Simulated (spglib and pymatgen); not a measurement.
```
CELL_PARAMETERS angstrom
      5.37169    -3.76121     0.00000
      5.37169     3.76121     0.00000
     -5.35859     0.00000     5.42492
ATOMIC_POSITIONS crystal
  Mn 0.99450 0.99450 0.48970
  Mn 0.49970 0.49970 0.00260
  Mn 0.50340 0.50340 0.50200
  Mn 0.48580 0.00180 0.99910
  Mn 0.00180 0.48580 0.99910
  Mn 0.49990 0.00210 0.49710
  Mn 0.00210 0.49990 0.49710
  Bi 0.96740 0.96740 0.98770
  O  0.16510 0.16510 0.85030
  O  0.81060 0.81060 0.48760
  O  0.82580 0.82580 0.12220
  O  0.17370 0.17370 0.48100
  O  0.31740 0.69980 0.83710
  O  0.69980 0.31740 0.83710
  O  0.52440 0.87000 0.68740
  O  0.87000 0.52440 0.68740
  O  0.67690 0.29330 0.16200
  O  0.29330 0.67690 0.16200
  O  0.50030 0.13990 0.32830
  O  0.13990 0.50030 0.32830
```

Task: Convert this structure to an XYZ file.

Result: 
```xyz
20
Lattice="5.3717 -3.7612 0.0000 5.3717 3.7612 0.0000 -5.3586 0.0000 5.4249" Properties=species:S:1:pos:R:3 pbc="T T T"
Mn     8.0602     0.0000     2.6566
Mn     5.3545     0.0000     0.0141
Mn     2.7182     0.0000     2.7233
Mn    -2.7345    -1.8204     5.4200
Mn    -2.7345     1.8204     5.4200
Mn     0.0328    -1.8723     2.6967
Mn     0.0328     1.8723     2.6967
Bi     5.1005     0.0000     5.3582
O     -2.7827     0.0000     4.6128
O      6.0957     0.0000     2.6452
O      8.2171     0.0000     0.6629
O     -0.7114     0.0000     2.6094
O      0.9784     1.4383     4.5412
O      0.9784    -1.4383     4.5412
O      3.8068     1.2999     3.7291
O      3.8068    -1.2999     3.7291
O      4.3435    -1.4428     0.8788
O      4.3435     1.4428     0.8788
O      1.6797    -1.3555     1.7810
O      1.6797     1.3555     1.7810
```

Structure: Materials Project mp-1188529, relaxed with DFT. (spglib and pymatgen; tolerance 0.01 Å.)
